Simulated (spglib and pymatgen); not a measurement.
# CsGa3S5: a form to analyse

An unreduced description of a crystal follows.

```
CELL_PARAMETERS angstrom
     10.80970    12.83059     0.00000
      0.00000    12.83059     0.00000
     -0.13122   -12.83059     6.97215
ATOMIC_POSITIONS crystal
  Cs 0.85634 0.51180 0.22877
  Cs 0.13494 0.96480 0.46037
  Cs 0.85634 0.67740 0.72877
  Cs 0.13494 0.13040 0.96037
  Ga 0.62454 0.33300 0.19827
  Ga 0.51054 0.31690 0.33017
  Ga 0.48074 0.87550 0.35897
  Ga 0.82534 0.20700 0.61017
  Ga 0.48074 0.32530 0.85897
  Ga 0.16594 0.83520 0.07897
  Ga 0.36674 0.30920 0.99087
  Ga 0.51054 0.76670 0.83017
  Ga 0.16594 0.43520 0.57897
  Ga 0.82534 0.80700 0.11017
  Ga 0.36674 0.38340 0.49087
  Ga 0.62454 0.25880 0.69827
  S  0.33324 0.41880 0.34117
  S  0.35584 0.16790 0.59117
  S  0.81164 0.16660 0.72147
  S  0.17964 0.54480 0.96767
  S  0.54074 0.11960 0.88567
  S  0.81164 0.09740 0.22147
  S  0.63544 0.47430 0.59797
  S  0.33324 0.04140 0.84117
  S  0.06224 0.81790 0.85887
  S  0.17964 0.47560 0.46767
  S  0.35584 0.74710 0.09117
  S  0.45054 0.62760 0.80347
  S  0.63544 0.89510 0.09797
  S  0.54074 0.01460 0.38567
  S  0.45054 0.52260 0.30347
  S  0.06224 0.21970 0.35887
  S  0.92904 0.42250 0.83027
  S  0.65804 0.60080 0.34797
  S  0.65804 0.22340 0.84797
  S  0.92904 0.82430 0.33027
```

Q: Determine the space group and list the independent atoms.

A: Monoclinic, point group 2/m, Pearson symbol mP36; the primitive cell holds 36 atoms. Sites, in one of the equivalent choices of origin:

Space group P2₁/c (No. 14); a = 10.8097 Å, b = 12.8306 Å, c = 6.9734 Å, α = γ = 90.00°, β = 91.08°

```json
[
 {"atom": "Cs", "site": "4e", "symmetry": "1", "x": "0.3607", "y": "0.4172", "z": "0.1342"},
 {"atom": "Ga", "site": "4e", "symmetry": "1", "x": "0.3297", "y": "0.8000", "z": "0.0156"},
 {"atom": "Ga", "site": "4e", "symmetry": "1", "x": "0.1289", "y": "0.0371", "z": "0.1037"},
 {"atom": "Ga", "site": "4e", "symmetry": "1", "x": "0.0149", "y": "0.7751", "z": "0.2356"},
 {"atom": "S", "site": "4e", "symmetry": "1", "x": "0.1398", "y": "0.7104", "z": "0.0034"},
 {"atom": "S", "site": "4e", "symmetry": "1", "x": "0.0451", "y": "0.4475", "z": "0.2911"},
 {"atom": "S", "site": "4e", "symmetry": "1", "x": "0.5666", "y": "0.2009", "z": "0.2643"},
 {"atom": "S", "site": "4e", "symmetry": "1", "x": "0.3160", "y": "0.9654", "z": "0.1269"},
 {"atom": "S", "site": "4e", "symmetry": "1", "x": "0.1624", "y": "0.1887", "z": "0.2534"}
]
```

Coordinates from mp-573145 of the Materials Project (computed, not measured). Worked out with spglib and pymatgen to 0.01 Å.
